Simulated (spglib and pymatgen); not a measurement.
Here is the system:

```xyz
24
Lattice="-5.6559 7.6580 2.6372 5.6559 -7.6580 2.6372 5.6559 7.6580 -2.6372" Properties=species:S:1:pos:R:3 pbc="T T T"
Tl     1.4006     6.2166     0.0539
Tl     4.2553     1.4414     2.6911
Tl    -1.4006     6.2166     2.6911
Tl     7.0565     1.4414     0.0539
Ag     1.3198     3.9077     2.6222
Ag     4.3362     3.7503    -0.0150
Ag     4.3362    -3.7503     2.6222
Ag     1.3198    11.4082    -0.0150
Te     4.1326     6.0236     2.5393
Te     1.5234     1.6344    -0.0979
Te     1.5234    -1.6344     2.5393
Te     4.1326     9.2923    -0.0979
O      4.4034     4.1580     2.7679
O      1.2526     3.5000     0.1306
O      6.9085     4.1580     0.1306
O     -1.2526     3.5000     2.7679
O      2.2472     6.0565     2.8559
O      3.4087     1.6014     0.2186
O      3.4087    -1.6014     2.8559
O      2.2472     9.2594     0.2186
O      4.0737     6.0584     0.6307
O      1.5822     1.5996     3.2680
O      1.5822    -1.5996     0.6307
O      9.7296     1.5996     0.6307
```

Q: Find the space group, the conventional cell and the occupied Wyckoff positions.

A: Orthorhombic, point group mm2, Pearson symbol oI48; the primitive cell holds 24 atoms. Sites, in one of the equivalent choices of origin:

Space group Iba2 (No. 45); a = 11.3118 Å, b = 15.3159 Å, c = 5.2745 Å, α = 90.00°, β = 90.00°, γ = 90.00°

| atom | site | symmetry | x | y | z |
|---|---|---|---|---|---|
| Tl | 8c | 1 | 0.1238 | 0.4059 | 0.4898 |
| Ag | 8c | 1 | 0.1167 | 0.2551 | 0.0029 |
| Te | 8c | 1 | 0.1347 | 0.1067 | 0.5186 |
| O | 8c | 1 | 0.1107 | 0.2285 | 0.4752 |
| O | 8c | 1 | 0.3013 | 0.1046 | 0.4586 |
| O | 8c | 1 | 0.1399 | 0.1044 | 0.8804 |

Structure: Materials Project mp-1191720, relaxed with DFT. Analysis: spglib and pymatgen, 0.01 Å.
